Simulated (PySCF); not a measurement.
Method: PBE-D3(BJ)/def2-TZVP // B3LYP-D3(BJ)/def2-TZVP (PySCF 2.14.0). Gas-phase values, no solvent. Excitations are Tamm–Dancoff values on a coarser integration grid. The basis has no diffuse functions, so Rydberg states are missing or too high.

Reference species (SMILES): `FC(F)F` (neutral, multiplicity 1).

```
Quantity               Result
-------------------  --------
dipole moment          1.47 D
HOMO                 -9.46 eV
T1 excitation (TDA)  10.07 eV
S1 excitation (TDA)  10.86 eV
```

After one change: the dipole moment decreases by 0.88 D; the HOMO rises by 2.44 eV; the T1 excitation (TDA) drops by 6.21 eV; the S1 excitation (TDA) decreases by 6.27 eV.

Problem. Name the change that produced these shifts. The new species is one of these.
(A) `F[C](F)(F)[GeH3]`
(B) `CC(F)(F)F`
(C) `FC(F)(F)I`
(D) `FC(F)(F)[SeH]`

Solution. C, `FC(F)(F)I`
